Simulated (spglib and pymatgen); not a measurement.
**K₂TlAgCl₆ structure problem**

A powder of K2TlAgCl6 is cubic.

Simulated powder pattern, Mo Kα, λ = 0.71073 Å (kinematic, ideal powder, no thermal factors, no anomalous dispersion; the 18 strongest lines at most, above 1 %, up to 2θ = 45°):

```json
[
 {"2θ (°)": "6.65", "I/Imax (%)": "14"},
 {"2θ (°)": "7.68", "I/Imax (%)": "99"},
 {"2θ (°)": "10.86", "I/Imax (%)": "100"},
 {"2θ (°)": "15.39", "I/Imax (%)": "77"},
 {"2θ (°)": "17.21", "I/Imax (%)": "57"},
 {"2θ (°)": "18.87", "I/Imax (%)": "51"},
 {"2θ (°)": "21.83", "I/Imax (%)": "56"},
 {"2θ (°)": "23.17", "I/Imax (%)": "32"},
 {"2θ (°)": "24.44", "I/Imax (%)": "25"},
 {"2θ (°)": "26.81", "I/Imax (%)": "20"},
 {"2θ (°)": "27.93", "I/Imax (%)": "15"},
 {"2θ (°)": "29.01", "I/Imax (%)": "29"},
 {"2θ (°)": "32.04", "I/Imax (%)": "20"},
 {"2θ (°)": "32.99", "I/Imax (%)": "15"},
 {"2θ (°)": "34.83", "I/Imax (%)": "26"},
 {"2θ (°)": "35.72", "I/Imax (%)": "14"},
 {"2θ (°)": "38.28", "I/Imax (%)": "19"},
 {"2θ (°)": "39.91", "I/Imax (%)": "16"}
]
```

**Question.** Assign Miller indices and find the cell.

**Answer.** Centring F, a = 10.6187 Å, b = 10.6187 Å, c = 10.6187 Å, α = 90.00°, β = 90.00°, γ = 90.00°. Lines: 6.65° (111), 7.68° (200), 10.86° (220), 15.39° (400), 17.21° (420), 18.87° (422), 21.83° (440), 23.17° (442)+(600), 24.44° (620), 26.81° (444), 27.93° (640), 29.01° (642), 32.04° (644)+(820), 32.99° (822)+(660), 34.83° (840), 35.72° (842), 38.28° (844), 39.91° (862)+(10 2 0). The structure behind the pattern has space group Fm-3m (No. 225); the lines alone need not fix it.

Structure: Materials Project mp-1112081, relaxed with DFT. (spglib and pymatgen; tolerance 0.01 Å.)
